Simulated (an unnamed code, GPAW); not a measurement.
# Atomic orbitals against plane waves on 10 relaxed junctions

How near do orbital bases of three sizes come to a plane-wave transmission?

**Method.** GPAW 26.7.0 in a basis of numerical atomic orbitals with PAW setups; lead and junction are solved self-consistently in repeated cells 9 Å or more across, their Hamiltonian and overlap matrices go into Green's functions with semi-infinite leads (ASE), and T is the Landauer transmission at zero bias, at the junction cell's Fermi level, for one spin or as the mean of both where a run is spin-polarised. The reference is the unnamed code (plane waves, PAW datasets, transmission by matching layers) on the same cell, meshes and smearing; PBE throughout. sz: one function a shell; szp: with polarisation; dzp: two functions a shell with polarisation. All levels use the geometry relaxed with plane waves.

Results:

| junction | T, plane waves | dzp | szp | sz |
| --- | --- | --- | --- | --- |
| Al chain with a Zn atom bridging one bond (rebuilt) | 1.57 | 1.55 | 1.53 | 1.5 |
| Pt chain with two P atoms in line | 1.32 | 1.19 | 1.13 | 1.29 |
| Ga chain with a Ti atom bridging one bond (rebuilt) (short lead) | 1.02 | 0.968 | 0.959 | 0.93 |
| C3 chain between two Rh chains | 0.832 | 0.781 | 0.834 | 0.842 |
| BN in line between two Na chains (rebuilt) | 0.0474 | 0.09 | 0.107 | 0.113 |
| butane-1,4-dithiol between two Pd chains (rebuilt) | 0.0457 | 0.0451 | 0.0475 | 0.0332 |
| hexatriene-1,6-dithiol between two Al chains (rebuilt) | 0.0293 | 0.0352 | 0.0299 | 0.0326 |
| butane-1,4-dithiol between two Ir chains (rebuilt) | 0.0227 | 0.0249 | 0.0214 | 0.0171 |
| 1,4-diisocyanobenzene between two Pd chains | 0.00948 | 0.00784 | 0.00411 | 0.00761 |
| butane-1,4-diamine between two Au chains (rebuilt) (short lead) | 8.9e−04 | 0.00107 | 9.6e−04 | 8.9e−04 |

What this shows: Within 10 % of the plane-wave T lie 6 of 10 junctions in dzp, 7 of 10 junctions in szp and 5 of 10 junctions in sz. The median miss is 9.8 % (dzp), 5.9 % (szp) and 10.0 % (sz). The dzp basis is farthest off for BN in line between two Na chains (rebuilt) (0.09 against 0.0474). The median miss doesn't fall at each step of the basis: errors of level position can cancel at one energy. For the 6 junctions with T under 0.1 dzp misses by a median 19 %, for the others by 6 %.

**Limits.** The two programs also differ in their PAW data, so part of each miss isn't the basis. T at one energy is a hard test where a resonance or band edge lies near. Spin-orbit coupling is left out, which matters for the heavier atoms here. Junctions whose dzp lead is shut at the Fermi level or whose end layer misses the lead by over 0.25 eV were left out, as were those with T under 1e-4 or a step of over 50 meV between the plane-wave lead's periods. Short lead: that step is over 25 meV, more than the program accepts, so the reference itself is in doubt. Rebuilt: atoms moved over 0.6 Å on relaxing, so the name is that of the start and the chain may have broken.

Measured cost of this study's runs, whether or not they are used above, on shared hosts:

| program | run | level | formula | atoms | k-mesh | cutoff | basis | transverse mesh | hardware | runs | wall time |
| --- | --- | --- | --- | --- | --- | --- | --- | --- | --- | --- | --- |
| unnamed code | SCF and transmission | PBE | Al14Zn | 15 | 1×1×3 | 420 eV | – | – | 4 threads of Intel Xeon Platinum 8375C at 2.90GHz (Ice Lake) | 1 | 43 s |
| unnamed code | SCF and transmission | PBE | PPt8; Na14BN | 16 to 18 | 1×1×2 | 420 eV | – | – | 4 threads of Arm Neoverse V1 | 2 | 94 s to 3 min each |
| unnamed code | SCF and transmission | PBE | TiGa12 | 13 | 1×1×3 | 420 eV | – | – | 4 threads of Arm Neoverse V2 | 1 | 90 s |
| unnamed code | SCF and transmission | PBE | Rh16C3 | 19 | 1×1×2 | 420 eV | – | – | 4 threads of Intel Xeon Platinum 8559C (Emerald Rapids) | 1 | 100 s |
| unnamed code | SCF and transmission | PBE | various | 30 | 1×1×2 | 420 eV | – | – | 4 threads of Arm Neoverse N1 | 4 | 5.2 min to 2.4 h each |
| unnamed code | SCF and transmission | PBE | Al7H3C3S | 28 | 1×1×2 | 420 eV | – | – | 4 threads of Intel Xeon 6975P-C (Granite Rapids) | 1 | 85 s |
